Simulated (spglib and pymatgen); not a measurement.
```cif
data_Br20Mn4Rb12
_chemical_formula_sum 'Rb12 Mn4 Br20'
_space_group_name_H-M_alt 'I4/mcm'
_space_group_IT_number 140
_space_group_name_Hall '-I 4 2c'
_cell_length_a 9.25755
_cell_length_b 9.25755
_cell_length_c 15.19984
_cell_angle_alpha 90.000
_cell_angle_beta 90.000
_cell_angle_gamma 90.000
loop_
_atom_site_label
_atom_site_type_symbol
_atom_site_symmetry_multiplicity
_atom_site_Wyckoff_symbol
_atom_site_fract_x
_atom_site_fract_y
_atom_site_fract_z
_atom_site_occupancy
Rb1 Rb 4 a 0.00000 0.00000 0.25000 1
Rb2 Rb 8 h 0.15896 0.34104 0.00000 1
Mn1 Mn 4 b 0.00000 0.50000 0.25000 1
Br1 Br 16 l 0.35057 0.14943 0.14981 1
Br2 Br 4 c 0.00000 0.00000 0.00000 1
```

Problem. How many optical modes are there at Γ, of which symmetry, and which show in IR and Raman spectra?

Solution. Point group 4/mmm, 18 atoms in the primitive cell, 54 modes. Γ = 3A1g + 3A2g + 2B1g + 4B2g + 6Eg + 2A1u + 6A2u + 3B1u + B2u + 9Eu. Acoustic: A2u + Eu. IR active: 5A2u + 8Eu. Raman active: 3A1g + 2B1g + 4B2g + 6Eg. Silent: 3A2g + 2A1u + 3B1u + B2u. (Labels as in phonopy's character tables, standard setting.)

Problem. Which tensor components does the point group allow?

Solution. 
| Item | Value |
|---|---|
| Point group | 4/mmm |
| Centre of inversion | yes |
| Chiral (Sohncke) group | no |
| Spontaneous polarisation | forbidden |
| Dielectric tensor | 2 independent; non-zero ε11, ε22, ε33 |
| Piezoelectric tensor | all zero |
| Elastic tensor | 6 independent; non-zero C11, C12, C13, C22, C23, C33, C44, C55, C66 |

(Cartesian frame: a along x, b in the xy plane; Voigt indices.)

Coordinates from mp-1209364 of the Materials Project (computed, not measured). Worked out with spglib and pymatgen to 0.01 Å.
